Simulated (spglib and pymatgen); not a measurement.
**Sr2CaMoO6 in Fm-3m**

Space group Fm-3m (No. 225); a = b = c = 8.354 Å, α = β = γ = 90.00°

```
atom  site  symmetry       x       y       z
----  ----  --------  ------  ------  ------
Sr      8c      -43m  0.2500  0.2500  0.2500
Ca      4b      m-3m  0.5000  0.5000  0.5000
Mo      4a      m-3m  0.0000  0.0000  0.0000
O      24e      4m.m  0.0000  0.0000  0.2320
```

### Question
Expand the sites to the full conventional cell.

### Answer
40 atoms, in fractional coordinates:

```csv
atom,x,y,z
Sr,0.2500,0.2500,0.2500
Sr,0.2500,0.2500,0.7500
Sr,0.2500,0.7500,0.2500
Sr,0.2500,0.7500,0.7500
Sr,0.7500,0.2500,0.2500
Sr,0.7500,0.2500,0.7500
Sr,0.7500,0.7500,0.2500
Sr,0.7500,0.7500,0.7500
Ca,0.0000,0.0000,0.5000
Ca,0.0000,0.5000,0.0000
Ca,0.5000,0.0000,0.0000
Ca,0.5000,0.5000,0.5000
Mo,0.0000,0.0000,0.0000
Mo,0.0000,0.5000,0.5000
Mo,0.5000,0.0000,0.5000
Mo,0.5000,0.5000,0.0000
O,0.0000,0.0000,0.2320
O,0.0000,0.0000,0.7680
O,0.0000,0.2320,0.0000
O,0.0000,0.2680,0.5000
O,0.0000,0.5000,0.2680
O,0.0000,0.5000,0.7320
O,0.0000,0.7320,0.5000
O,0.0000,0.7680,0.0000
O,0.2320,0.0000,0.0000
O,0.2320,0.5000,0.5000
O,0.2680,0.0000,0.5000
O,0.2680,0.5000,0.0000
O,0.5000,0.0000,0.2680
O,0.5000,0.0000,0.7320
O,0.5000,0.2320,0.5000
O,0.5000,0.2680,0.0000
O,0.5000,0.5000,0.2320
O,0.5000,0.5000,0.7680
O,0.5000,0.7320,0.0000
O,0.5000,0.7680,0.5000
O,0.7320,0.0000,0.5000
O,0.7320,0.5000,0.0000
O,0.7680,0.0000,0.0000
O,0.7680,0.5000,0.5000
```

Coordinates from mp-18962 of the Materials Project (computed, not measured). Worked out with spglib and pymatgen to 0.01 Å.
